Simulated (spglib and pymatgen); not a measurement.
# CsGdO2 in P6₃/mmc

Space group P6₃/mmc (No. 194); a = b = 3.591 Å, c = 13.699 Å, α = β = 90.00°, γ = 120.00°

```
atom  site  symmetry       x       y       z
----  ----  --------  ------  ------  ------
Cs      2d      -6m2  0.6667  0.3333  0.2500
Gd      2a      -3m.  0.0000  0.0000  0.0000
O       4f       3m.  0.3333  0.6667  0.0834
```

**Question.** Describe the stacking of atomic layers parallel to (110) and the surface mesh of an ideal cut.

**Answer.** Surface mesh 6.220 Å × 13.699 Å, angle 90.0°, area 85.20 Å². The stacking repeats (up to a lateral shift) every 1.796 Å. Layers (atoms within 0.1 Å grouped), per mesh:

```
layer  height (Å)       atoms  formal charge  gap to next (Å)
-----  ----------  ----------  -------------  ---------------
1            0.00  Cs2 Gd2 O4              0             1.80
```

With formal charges Cs +1, Gd +3, O -2: every layer is neutral, Tasker type I (non-polar).

Coordinates from mp-755651 of the Materials Project (computed, not measured). Analysis: spglib and pymatgen, 0.01 Å.
